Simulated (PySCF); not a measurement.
Gas-phase reaction: 3 GeHF3 = 2 GeF3 + F2 + GeH3F

Computed with PySCF and rigid-rotor harmonic-oscillator thermochemistry at 1 bar. † marks an energy on the PBE0/def2-TZVP geometry and frequencies; other levels use their own. MP2 and CCSD(T) freeze the core. 6-31G* has spherical d functions here. Open shells (unrestricted): GeF3 (multiplicity 2); the rest are closed-shell singlets. B3LYP is the form with VWN-RPA correlation. Ge: all electrons, no relativistic terms. GeHF3, GeF3: computed as isolated molecules; such fragments, hydroxides, amides, oligomers or adducts are transient or little studied in the gas. MP2 isn't extrapolated to the basis-set limit; its ΔH°(298 K) is 992.7 kJ in def2-SVP and 1010.0 kJ in def2-TZVPP. CCSD(T) isn't extrapolated to the basis-set limit; its ΔH°(298 K) is 952.8 kJ in def2-SVP and 973.6 kJ in def2-TZVPP. The harmonic model lacks anharmonicity and excited electronic states, which grow with temperature; levels with a mode under 35 cm⁻¹ are left out.

ΔH° and ΔS° at 298 K: B3LYP/6-31G* 887 kJ, 171 J/K; B3LYP/def2-TZVP† 910 kJ, 170 J/K; CCSD(T)/def2-TZVPP† 974 kJ, 170 J/K; HF/6-31G* 935 kJ, 171 J/K; M06-2X/def2-TZVP† 991 kJ, 170 J/K; MP2/def2-TZVPP† 1010 kJ, 170 J/K.

Question: With the heat capacities included, give log10 K (1 bar) at 500, 600, 1400, 1800, 2000 K from B3LYP/6-31G*, B3LYP/def2-TZVP†, CCSD(T)/def2-TZVPP†, HF/6-31G*, M06-2X/def2-TZVP†, MP2/def2-TZVPP†.

Answer: 
| T (K) | B3LYP/6-31G* | B3LYP/def2-TZVP† | CCSD(T)/def2-TZVPP† | HF/6-31G* | M06-2X/def2-TZVP† | MP2/def2-TZVPP† |
|---|---|---|---|---|---|---|
| 500 | -83.8 | -86.2 | -92.9 | -88.8 | -94.7 | -96.7 |
| 600 | -68.4 | -70.4 | -75.9 | -72.5 | -77.5 | -79.1 |
| 1400 | -24.4 | -25.4 | -27.8 | -26.2 | -28.4 | -29.1 |
| 1800 | -17.2 | -17.9 | -19.8 | -18.6 | -20.3 | -20.9 |
| 2000 | -14.7 | -15.4 | -17.0 | -15.9 | -17.5 | -18.0 |
